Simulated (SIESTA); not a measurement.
SIESTA 5.4.2, DFT, PBE, numerical atomic orbitals DZP, PseudoDojo PBE standard norm-conserving (rewritten from UPF to PSML): Li6MgBr8, supercell, atoms displaced (from the phase in space group 225, mp-29008) (Li6MgBr8), 15 atoms. Basis and mesh were picked for this test and aren't claimed converged.

- cell: 7.72, 7.72, 7.72 Å; 60, 60, 60°
- distance to the nearest atom: 2.61 to 2.70 Å
- task: scf
- k mesh: 2×2×2
- PAO.BasisSize: DZP
- PAO.EnergyShift: 0.01 Ry
- MeshCutoff: 300 Ry
- ElectronicTemperature: 300 K
- MaxSCFIterations: 200
- SCF.DM.Tolerance: 0.0001
- PAO.Polarization.NonPerturbative: true
- Diag.ParallelOverK: true
- SolutionMethod: diagon (default)
- Diag.Algorithm: Divide-and-Conquer (default)
- SCF.H.Tolerance: 0.001 eV (default)
- k-points: 8
- basis orbitals: 149
- electrons: 84
- real-space mesh: 72×72×72

Settings of this run: SCF.Mixer.Method = linear, SCF.Mixer.Weight = 0.25, SCF.Mixer.History = 6, SCF.Mix = Hamiltonian; 2 ranks.

| iteration | FreeEng (eV) | dDmax | dHmax (eV) |
|---|---|---|---|
| 1 | -6235.359431 | 1.665586 | 8.002549 |
| 2 | -6235.774278 | 0.025063 | 4.844409 |
| 3 | -6235.863943 | 0.013070 | 3.149448 |
| 4 | -6235.894781 | 0.007661 | 2.123245 |
| 5 | -6235.907689 | 0.004845 | 1.455587 |
| 6 | -6235.913444 | 0.003190 | 1.005358 |
| 7 | -6235.916072 | 0.002142 | 0.696758 |
| 8 | -6235.917289 | 0.001452 | 0.483706 |
| 9 | -6235.917856 | 0.001000 | 0.336141 |
| 10 | -6235.918123 | 0.000700 | 0.233771 |
| 11 | -6235.918249 | 0.000514 | 0.162688 |
| 12 | -6235.918309 | 0.000380 | 0.113294 |
| 13 | -6235.918338 | 0.000280 | 0.078950 |
| 14 | -6235.918351 | 0.000207 | 0.055056 |
| 15 | -6235.918358 | 0.000152 | 0.038421 |
| 16 | -6235.918361 | 0.000112 | 0.026832 |
| 17 | -6235.918363 | 0.000083 | 0.018753 |
| 18 | -6235.918363 | 0.000061 | 0.013117 |
| 19 | -6235.918364 | 0.000045 | 0.009182 |
| 20 | -6235.918364 | 0.000033 | 0.006432 |
| 21 | -6235.918364 | 0.000024 | 0.004510 |
| 22 | -6235.918364 | 0.000018 | 0.003164 |
| 23 | -6235.918364 | 0.000013 | 0.002222 |
| 24 | -6235.918364 | 0.000010 | 0.001562 |
| 25 | -6235.918364 | 0.000007 | 0.001098 |
| 26 | -6235.918364 | 0.000005 | 0.000773 |

It converged after 26 SCF iterations.

**Question.** Which change of one setting makes this cycle converge in far fewer steps?

**Answer.** One answer among several that fit: SCF.Mixer.Method = Broyden (9 SCF iterations), all else kept. The first change moves the result by: energy equal as printed, forces (largest component) 0.031 meV/Å, pressure equal as printed. Counts are of single runs.
